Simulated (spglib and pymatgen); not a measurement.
```cif
data_Er6Pm2
_chemical_formula_sum 'Pm2 Er6'
_space_group_name_H-M_alt 'P63/mmc'
_space_group_IT_number 194
_space_group_name_Hall '-P 6c 2c'
_cell_length_a 7.19758
_cell_length_b 7.19758
_cell_length_c 5.75633
_cell_angle_alpha 90.000
_cell_angle_beta 90.000
_cell_angle_gamma 120.000
loop_
_atom_site_label
_atom_site_type_symbol
_atom_site_symmetry_multiplicity
_atom_site_Wyckoff_symbol
_atom_site_fract_x
_atom_site_fract_y
_atom_site_fract_z
_atom_site_occupancy
Pm1 Pm 2 d 0.66667 0.33333 0.25000 1
Er1 Er 6 h 0.16494 0.32989 0.25000 1
```

Question: Which lines does a powder of this crystal give with Fe Kα radiation (λ = 1.93735 Å)?

Answer: Simulated powder pattern, Fe Kα, λ = 1.93735 Å (kinematic, ideal powder, no thermal factors, no anomalous dispersion; the 30 strongest lines at most, above 1 %, up to 2θ = 90°):

| 2θ (°) | d (Å) | I/Imax (%) | hkl |
|---|---|---|---|
| 36.22 | 3.117 | 24 | (2 0 -2 0) |
| 39.33 | 2.878 | 25 | (0002) |
| 41.40 | 2.741 | 100 | (2 0 -2 1) |
| 54.53 | 2.114 | 16 | (2 0 -2 2) |
| 65.14 | 1.799 | 19 | (2 2 -4 0) |
| 72.72 | 1.634 | 21 | (2 0 -2 3) |
| 76.87 | 1.558 | 3.0 | (4 0 -4 0) |
| 78.82 | 1.526 | 23 | (2 2 -4 2) |
| 80.18 | 1.504 | 16 | (4 0 -4 1) |
| 84.62 | 1.439 | 3.2 | (0004) |
| 89.96 | 1.370 | 4.4 | (4 0 -4 2) |

The structure is the DFT-relaxed one (GGA, GGA+U or r2SCAN) of Materials Project entry mp-1186568. (spglib and pymatgen; tolerance 0.01 Å.)
